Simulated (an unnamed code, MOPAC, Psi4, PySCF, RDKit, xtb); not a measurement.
Noncovalent pair: CH4 (SMILES C) (first 5 atoms) with C3H8O (SMILES CC(C)O); geometry from B3LYP-D3(BJ)/def2-TZVP, rigid monomers moved along the line of their centres of mass till H3···O9 is 2.35 Å.
(charge 0, multiplicity 1):
```xyz
17

C     -0.024     0.086     0.257
H      0.551     0.997     0.425
H     -0.028    -0.517     1.164
H     -1.047     0.350    -0.010
H      0.427    -0.477    -0.560
C      1.260     0.738     3.932
C      0.000    -0.079     4.183
C     -1.266     0.680     3.830
O     -0.007    -1.273     3.390
H      1.266     1.642     4.545
H      1.321     1.029     2.882
H      2.156     0.164     4.182
H     -0.039    -0.356     5.245
H     -2.142     0.053     3.996
H     -1.249     0.976     2.779
H     -1.357     1.577     4.443
H      0.806    -1.761     3.561
```

| level | interaction energy (meV) | cost |
|---|---|---|
| MMFF94 | 29.8 | - |
| UFF | -3.9 | - |
| GFN-FF | -41.5 | - |
| AM1 | -31.1 | - |
| PM3 | -24.0 | - |
| PM6 | -48.5 | - |
| PM7 | -66.5 | - |
| GFN1-xTB | -65.5 | - |
| GFN2-xTB | -62.6 | - |
| HF/STO-3G (no counterpoise) | 3.7 | - |
| HF/3-21G (no counterpoise) | -103.8 | - |
| HF/6-31G* | 74.8 | - |
| HF/6-31G* (no counterpoise) | 35.2 | - |
| HF/aug-cc-pVDZ | 81.6 | - |
| PBE/def2-TZVPPD | 12.1 | ×1 |
| PBE-D3(BJ)/def2-TZVPPD | -48.2 | ×1 |
| PBE-D4/def2-TZVPPD | -46.2 | ×1 |
| BP86/6-31G* (no counterpoise) | -8.5 | - |
| r2SCAN/def2-TZVPPD | -9.3 | ×1 |
| r2SCAN-D3(BJ)/def2-TZVPPD | -36.2 | ×1 |
| r2SCAN-D4/def2-TZVPPD | -33.0 | ×1 |
| B3LYP/3-21G (no counterpoise) | -193.3 | - |
| B3LYP/6-31G* | 42.6 | - |
| B3LYP/6-31G* (no counterpoise) | -28.6 | - |
| B3LYP/def2-TZVPPD | 50.6 | ×1 |
| B3LYP-D3(BJ)/def2-TZVPPD | -38.6 | ×1 |
| B3LYP-D4/def2-TZVPPD | -33.8 | ×1 |
| PBE0/def2-TZVPPD | 11.2 | ×1 |
| PBE0-D3(BJ)/def2-TZVPPD | -45.7 | ×1 |
| PBE0-D4/def2-TZVPPD | -43.0 | ×1 |
| M06-2X/6-31G* (no counterpoise) | -99.8 | - |
| wB97X-V/def2-TZVPPD | -38.1 | ×3 |
| wB97M-V/def2-TZVPPD | -37.5 | ×3 |
| MP2/6-31G* | 25.3 | - |
| MP2/6-31G* (no counterpoise) | -66.0 | - |
| MP2/aug-cc-pVDZ | -18.6 | ×0.9 |
| SCS-MP2/aug-cc-pVDZ | 8.3 | - |
| SAPT0/jun-cc-pV(D+d)Z | -11.6 | - |

The rows run from -193.3 (B3LYP/3-21G (no counterpoise)) to 81.6 meV (HF/aug-cc-pVDZ). The dispersion term adds -60.3 in PBE-D3(BJ), -58.3 in PBE-D4, -27.0 in r2SCAN-D3(BJ). The 6 functionals in def2-TZVPPD without D3 or D4 span 88.7, from wB97X-V to B3LYP.

Monomers are frozen at their geometry in the pair; levels with a basis set take the counterpoise correction. Rows marked so take none. RDKit's UFF carries no charges.

Cores are frozen in the correlated methods. Rows in 3-21G, 6-31G*, STO-3G carry no dispersion term and start afresh at each structure (6-31G* with six Cartesian d functions). MP2/6-31G* freezes PySCF's default core. The state that AM1, PM3, PM6, PM7 reach isn't checked; PM7 holds dispersion and hydrogen-bond terms.

The values were computed with the unnamed code (Gaussian orbitals); MOPAC for AM1, PM3, PM6, PM7 (differences of heats of formation); Psi4 for SAPT; PySCF for 3-21G rows, 6-31G* rows, STO-3G rows, the dispersion terms; RDKit for the force fields; xtb for the GFN methods. Each number belongs to the level named beside it.

Costs are rough ratios of core time to PBE/def2-TZVPPD (about 24 s over the structures, on one shared machine); a dash marks a level with no comparable run of its own.

The unnamed code is a first-principles code.
